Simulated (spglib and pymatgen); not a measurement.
Bi2MoO6: a form to analyse

```cif
data_Bi8Mo4O24
_chemical_formula_sum 'Bi8 Mo4 O24'
_space_group_name_H-M_alt 'Pca21'
_space_group_IT_number 29
_space_group_name_Hall 'P 2c -2ac'
_cell_length_a 5.52704
_cell_length_b 16.29804
_cell_length_c 5.52813
_cell_angle_alpha 90.000
_cell_angle_beta 90.000
_cell_angle_gamma 90.000
loop_
_space_group_symop_operation_xyz
  'x, y, z'
  '-x, -y, z+1/2'
  '-x+1/2, y, z+1/2'
  'x+1/2, -y, z'
loop_
_atom_site_label
_atom_site_type_symbol
_atom_site_symmetry_multiplicity
_atom_site_Wyckoff_symbol
_atom_site_fract_x
_atom_site_fract_y
_atom_site_fract_z
_atom_site_occupancy
Bi1 Bi 4 a 0.47590 0.57730 0.05560 1
Bi2 Bi 4 a 0.02300 0.07720 0.03960 1
Mo1 Mo 4 a 0.49290 0.24960 0.02670 1
O1 O 4 a 0.41380 0.64480 0.44700 1
O2 O 4 a 0.22400 0.27300 0.18490 1
O3 O 4 a 0.69720 0.22640 0.26100 1
O4 O 4 a 0.07730 0.14340 0.42890 1
O5 O 4 a 0.23860 0.49880 0.27530 1
O6 O 4 a 0.76180 0.00110 0.25850 1
```

Problem. List the strongest reflections for Fe Kα radiation (λ = 1.93735 Å).

Solution. Simulated powder pattern, Fe Kα, λ = 1.93735 Å (kinematic, ideal powder, no thermal factors, no anomalous dispersion; the 30 strongest lines at most, above 1 %, up to 2θ = 90°):

```json
[
 {"2θ (°)": "13.65", "d (Å)": "8.149", "I/Imax (%)": "14", "hkl": "(020)"},
 {"2θ (°)": "24.45", "d (Å)": "4.574", "I/Imax (%)": "1.7", "hkl": "(120)"},
 {"2θ (°)": "29.53", "d (Å)": "3.801", "I/Imax (%)": "3.8", "hkl": "(111)"},
 {"2θ (°)": "35.55", "d (Å)": "3.173", "I/Imax (%)": "100", "hkl": "(131)"},
 {"2θ (°)": "41.03", "d (Å)": "2.764", "I/Imax (%)": "15", "hkl": "(002)"},
 {"2θ (°)": "41.04", "d (Å)": "2.764", "I/Imax (%)": "14", "hkl": "(200)"},
 {"2θ (°)": "41.78", "d (Å)": "2.716", "I/Imax (%)": "15", "hkl": "(060)"},
 {"2θ (°)": "43.44", "d (Å)": "2.618", "I/Imax (%)": "1.9", "hkl": "(022)"},
 {"2θ (°)": "43.45", "d (Å)": "2.617", "I/Imax (%)": "1.6", "hkl": "(220)"},
 {"2θ (°)": "45.53", "d (Å)": "2.503", "I/Imax (%)": "8.0", "hkl": "(151)"},
 {"2θ (°)": "46.70", "d (Å)": "2.444", "I/Imax (%)": "1.7", "hkl": "(211)+(112)"},
 {"2θ (°)": "59.43", "d (Å)": "1.954", "I/Imax (%)": "15", "hkl": "(202)"},
 {"2θ (°)": "60.00", "d (Å)": "1.937", "I/Imax (%)": "13", "hkl": "(062)"},
 {"2θ (°)": "60.00", "d (Å)": "1.937", "I/Imax (%)": "12", "hkl": "(260)"},
 {"2θ (°)": "61.29", "d (Å)": "1.900", "I/Imax (%)": "2.1", "hkl": "(222)"},
 {"2θ (°)": "65.24", "d (Å)": "1.797", "I/Imax (%)": "1.3", "hkl": "(320)"},
 {"2θ (°)": "67.74", "d (Å)": "1.738", "I/Imax (%)": "1.1", "hkl": "(113)"},
 {"2θ (°)": "69.72", "d (Å)": "1.695", "I/Imax (%)": "1.2", "hkl": "(271)+(172)"},
 {"2θ (°)": "71.20", "d (Å)": "1.664", "I/Imax (%)": "15", "hkl": "(133)"},
 {"2θ (°)": "71.21", "d (Å)": "1.664", "I/Imax (%)": "14", "hkl": "(331)"},
 {"2θ (°)": "72.25", "d (Å)": "1.643", "I/Imax (%)": "15", "hkl": "(191)"},
 {"2θ (°)": "72.41", "d (Å)": "1.640", "I/Imax (%)": "3.3", "hkl": "(082)+(280)"},
 {"2θ (°)": "75.27", "d (Å)": "1.586", "I/Imax (%)": "11", "hkl": "(262)"},
 {"2θ (°)": "77.92", "d (Å)": "1.541", "I/Imax (%)": "1.5", "hkl": "(153)"},
 {"2θ (°)": "77.93", "d (Å)": "1.540", "I/Imax (%)": "1.2", "hkl": "(351)"},
 {"2θ (°)": "84.93", "d (Å)": "1.435", "I/Imax (%)": "1.2", "hkl": "(342)"},
 {"2θ (°)": "86.76", "d (Å)": "1.410", "I/Imax (%)": "1.3", "hkl": "(282)"},
 {"2θ (°)": "88.72", "d (Å)": "1.385", "I/Imax (%)": "2.1", "hkl": "(1 11 1)"},
 {"2θ (°)": "89.00", "d (Å)": "1.382", "I/Imax (%)": "2.3", "hkl": "(004)"},
 {"2θ (°)": "89.02", "d (Å)": "1.382", "I/Imax (%)": "2.0", "hkl": "(400)"}
]
```

Structure: Materials Project mp-23064, relaxed with DFT. By spglib and pymatgen, symprec 0.01 Å.
